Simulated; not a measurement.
Input and output of a self-consistent single point for a (110) slab of TiAl (cut from a parent of space group no. 123; 10 atoms in the cell) (unnamed code).

Method: PBE, PAW files (plane waves; the unnamed code).

The change in words: vacuum of 4 angstrom (first run: 14 Å). Reference geometry:
```yaml
crystal:
  lattice:
    - [4.09035, 0.00000, 0.00000]
    - [0.00000, 4.02224, 0.00000]
    - [0.00000, 0.00000, 22.04452]
  atoms:
    - { symbol: Ti, position: [0.00000, 0.75000, 0.31754] }
    - { symbol: Al, position: [0.50000, 0.25000, 0.31754] }
    - { symbol: Ti, position: [0.00000, 0.25000, 0.40877] }
    - { symbol: Al, position: [0.50000, 0.75000, 0.40877] }
    - { symbol: Ti, position: [0.00000, 0.75000, 0.50000] }
    - { symbol: Al, position: [0.50000, 0.25000, 0.50000] }
    - { symbol: Ti, position: [0.00000, 0.25000, 0.59123] }
    - { symbol: Al, position: [0.50000, 0.75000, 0.59123] }
    - { symbol: Ti, position: [0.00000, 0.75000, 0.68246] }
    - { symbol: Al, position: [0.50000, 0.25000, 0.68246] }
```

Reference input (self-consistent single point, DFT, PBE, plane waves, PAW files): basis.ecutwfc = 420 eV; kpoints.mp_grid.grid = 5 6 1; hamiltonian.xc = pbe; hamiltonian.pseudopotentials = {kind: paw} (the program's default PAW files); scf.occupations.method = gaussian; scf.occupations.width = 0.1 eV. This run's input differs from it in these lines:

Input for the unnamed code:
```diff
@@ -5,14 +5,14 @@
     - [0.00000000, 4.02223600, 0.00000000]
-    - [0.00000000, 0.00000000, 22.04452000]
+    - [0.00000000, 0.00000000, 12.04453000]
   atoms:
-    - { symbol: Ti, position: [0.00000000, 0.75000000, 0.31753900] }
-    - { symbol: Al, position: [0.50000000, 0.25000000, 0.31753900] }
-    - { symbol: Ti, position: [0.00000000, 0.25000000, 0.40876900] }
-    - { symbol: Al, position: [0.50000000, 0.75000000, 0.40876900] }
-    - { symbol: Ti, position: [0.00000000, 0.75000000, 0.50000200] }
-    - { symbol: Al, position: [0.50000000, 0.25000000, 0.50000200] }
-    - { symbol: Ti, position: [0.00000000, 0.25000000, 0.59123100] }
-    - { symbol: Al, position: [0.50000000, 0.75000000, 0.59123100] }
-    - { symbol: Ti, position: [0.00000000, 0.75000000, 0.68246100] }
-    - { symbol: Al, position: [0.50000000, 0.25000000, 0.68246100] }
+    - { symbol: Ti, position: [0.00000000, 0.75000000, 0.16605000] }
+    - { symbol: Al, position: [0.50000000, 0.25000000, 0.16605000] }
+    - { symbol: Ti, position: [0.00000000, 0.25000000, 0.33302400] }
+    - { symbol: Al, position: [0.50000000, 0.75000000, 0.33302400] }
+    - { symbol: Ti, position: [0.00000000, 0.75000000, 0.50000400] }
+    - { symbol: Al, position: [0.50000000, 0.25000000, 0.50000400] }
+    - { symbol: Ti, position: [0.00000000, 0.25000000, 0.66697600] }
+    - { symbol: Al, position: [0.50000000, 0.75000000, 0.66697600] }
+    - { symbol: Ti, position: [0.00000000, 0.75000000, 0.83395000] }
+    - { symbol: Al, position: [0.50000000, 0.25000000, 0.83395000] }
 basis:
```

Output, abridged:

```
SCF iter   1: F=—  HF=-15191.278531 eV  |F-HF|=—  |Δ(HF+E_count)|=         —  Δρ=6.43e-2  dr2=6.58e1  ethr=3.10e-3  ⟨swp⟩=6.9  Hψ=2254  notcnv=0
all-band conjugate gradients solve this SCF's bands
preconditioner: auto → Kerker (q_TF=auto, 2.320 Å⁻¹)
SCF iter   2: F=—  HF=-15188.583205 eV  |F-HF|=—  |Δ(HF+E_count)|=    2.70e0  Δρ=2.98e-2  dr2=2.14e1  ethr=3.10e-3  ⟨swp⟩=3.1  Hψ=983  notcnv=0  defer=38
   [... lines left out ...]
SCF iter   9: F=—  HF=-15186.731879 eV  |F-HF|=—  |Δ(HF+E_count)|=   3.12e-5  Δρ=1.43e-4  dr2=2.41e-4  ethr=1.77e-6  ⟨swp⟩=1.0  Hψ=547  notcnv=0  defer=27
SCF iter  10: F=—  HF=-15186.731874 eV  |F-HF|=—  |Δ(HF+E_count)|=   5.53e-6  Δρ=1.58e-5  dr2=2.20e-6  ethr=3.21e-7  ⟨swp⟩=1.0  Hψ=547  notcnv=0  defer=27
SCF iter  11: F=—  HF=-15186.731785 eV  |F-HF|=—  |Δ(HF+E_count)|=   8.88e-5  Δρ=6.92e-6  dr2=1.98e-7  ethr=2.93e-9  ⟨swp⟩=2.5  Hψ=800  notcnv=0  defer=29
SCF iter  12: F=-15186.731785 eV  HF=-15186.731785 eV  |F-HF|=2.19e-8  |Δ(HF+E_count)|=   1.92e-8  Δρ=4.36e-6  dr2=5.68e-8  ethr=1.33e-10  ⟨swp⟩=15.3  Hψ=2630  notcnv=0
SCF 1 converged in 12 iterations: F = -15186.731785 eV  dr2 = 5.68e-8
Free energy (F): -15186.731785 eV
Internal energy: -15186.677918 eV  (E = F + TS)
E sigma→0 (E₀):  -15186.704852 eV
Entropy (-TS):   -0.053866 eV (-5.387 meV/atom)
Fermi energy:    8.416274 eV
--- Forces (eV/Å), atoms counted from 1 ---
  atom   1  Ti     0.00000000     0.00000000     0.32937535
  atom   2  Al     0.00000000     0.00000000     0.10807635
  atom   3  Ti     0.00000000     0.00000000    -0.12316933
  atom   4  Al     0.00000000     0.00000000    -0.32408350
  atom   5  Ti     0.00000000     0.00000000     0.00000000
  atom   6  Al    -0.00000000     0.00000000     0.00000000
  atom   7  Ti     0.00000000     0.00000000     0.12316933
  atom   8  Al     0.00000000     0.00000000     0.32408350
  atom   9  Ti     0.00000000     0.00000000    -0.32937535
  atom  10  Al     0.00000000     0.00000000    -0.10807635
--- Stress (GPa, compression-positive) ---
       -3.154428       0.000000       0.000000
        0.000000      -5.875648       0.000000
        0.000000       0.000000      -5.756727
  P = ⅓ Tr σ = -4.9289 GPa (-49.289 kbar)
  The stress holds the Pulay correction. Without it, at fixed plane waves, as pw.x and ABINIT print it: P = -4.9613 GPa
```

The run converged in 12 iterations. Against the reference run the free energy goes down by 25.3 meV/atom and the largest force goes from 0.451 to 0.329 eV/Å.

The starting cell has typed, rounded lattice constants, without a prior relaxation at this level. The slab is cut from that crystal, and its faces are unrelaxed. Its lattice was rescaled by up to half a per cent. Spin polarisation is off.
